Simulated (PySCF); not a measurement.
Gas-phase reaction: 2 C3H4 (allene) + 3 CH3OH → 3 CH3CHO (ethanal) + C3H8

Computed with PySCF and rigid-rotor harmonic-oscillator thermochemistry at 1 bar. The comparison is the NASA 1993 polynomial table, which mixes measured and estimated data. † marks an energy on the PBE0/def2-TZVP geometry and frequencies; other levels use their own. CCSD(T) freezes the core. 6-31G* has spherical d functions here. All species are closed-shell singlets. B3LYP is the form with VWN-RPA correlation. CCSD(T) isn't extrapolated to the basis-set limit.

```
level                ΔH°(298 K), kJ
-------------------  --------------
table                        -382.3
B3LYP/6-31G*                 -453.8
B3LYP/def2-TZVP†                  ?
CCSD(T)/def2-TZVPP†               ?
HF/6-31G*                         ?
M06-2X/def2-TZVP†            -368.6
PBE/def2-SVP                 -440.5
PBE/def2-TZVP†                    ?
PBE0/def2-SVP†               -448.0
r2SCAN/def2-TZVP†            -398.5
ωB97M-V/def2-TZVP†           -396.4
ωB97X-V/def2-TZVP†           -421.6
```

### Question
Fill in the missing entries.

### Answer

- B3LYP/def2-TZVP†, ΔH°(298 K), kJ: -370.6
- CCSD(T)/def2-TZVPP†, ΔH°(298 K), kJ: -386.2
- HF/6-31G*, ΔH°(298 K), kJ: -474.6
- PBE/def2-TZVP†, ΔH°(298 K), kJ: -390.2
